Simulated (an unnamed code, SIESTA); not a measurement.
An unnamed-code input for a self-consistent single point of TaB2Mo (P1, 4 atoms in the cell) (DFT, LDA (PW92), plane waves, PAW files made with PBE):

Input for the unnamed code:
```yaml
crystal:
  lattice:
    - [3.059609, 0.000000, 0.000000]
    - [0.000000, 1.579373, 4.198766]
    - [0.000000, -1.579373, 4.198766]
  atoms:
    - { symbol: Ta, position: [-0.022971, 0.156445, 0.126907] }
    - { symbol: B, position: [0.512082, 0.550673, 0.552365] }
    - { symbol: B, position: [0.015478, 0.452595, 0.428743] }
    - { symbol: Mo, position: [0.495412, 0.840286, 0.891984] }
kpoints:
  mp_grid:
    grid: [7, 7, 7]
hamiltonian:
  xc: lda
  pseudopotentials:
    paw: { folder: ./paw }
    kind: paw
scf:
  occupations:
    method: fermi_dirac
    width: 0.0073 Ry
output:
  forces: true
  eigenvalues: true
  stress: true
```

**Question.** Translate this input to SIESTA.

**Answer.** This is the input that was run; spellings and numerical settings could be chosen otherwise.

```
# files in the folder: Ta.psml B.psml Mo.psml (PseudoDojo LDA standard)
SystemName  TaB2Mo
SystemLabel TaB2Mo

NumberOfAtoms                4
NumberOfSpecies              3
%block ChemicalSpeciesLabel
  1 73 Ta
  2 5 B
  3 42 Mo
%endblock ChemicalSpeciesLabel
LatticeConstant              1.0 Ang
%block LatticeVectors
     3.059609000    0.000000000    0.000000000
     0.000000000    1.579373000    4.198766000
     0.000000000   -1.579373000    4.198766000
%endblock LatticeVectors
AtomicCoordinatesFormat      Ang
%block AtomicCoordinatesAndAtomicSpecies
    -0.070282278    0.046651520    1.189728744  1
     1.566770696   -0.002672299    4.631398451  2
     0.047356628    0.037671205    3.700532029  2
     1.515767014   -0.081650425    7.273396379  3
%endblock AtomicCoordinatesAndAtomicSpecies

XC.functional                LDA
XC.authors                   PW92
PAO.BasisSize                TZP
PAO.EnergyShift              0.005 Ry
MeshCutoff                   350 Ry
%block kgrid.MonkhorstPack
    7   0   0  0.0
    0   7   0  0.0
    0   0   7  0.0
%endblock kgrid.MonkhorstPack
OccupationFunction           FD
ElectronicTemperature        0.1 eV

MaxSCFIterations             150
SCF.Mixer.Method             Pulay
SCF.Mixer.Weight             0.25
SCF.Mixer.History            6
SCF.DM.Tolerance             1.0E-04
Diag.ParallelOverK           true
WriteForces                  true
```

Basis settings and potentials, where a program has them, do not carry over. This input uses DFT, LDA PW92, numerical atomic orbitals TZP, PseudoDojo LDA standard norm-conserving potentials (rewritten from UPF to PSML). LDA parametrisations can differ slightly between programs. The width in Ry is rounded to four decimals.

The starting cell comes from a database of computed structures (which also holds hypothetical and non-ambient phases and stackings), without a prior relaxation at this level. Its atoms were displaced at random from the sites of space group no. 38. For this run, on top of that: lattice scaled by 0.98.
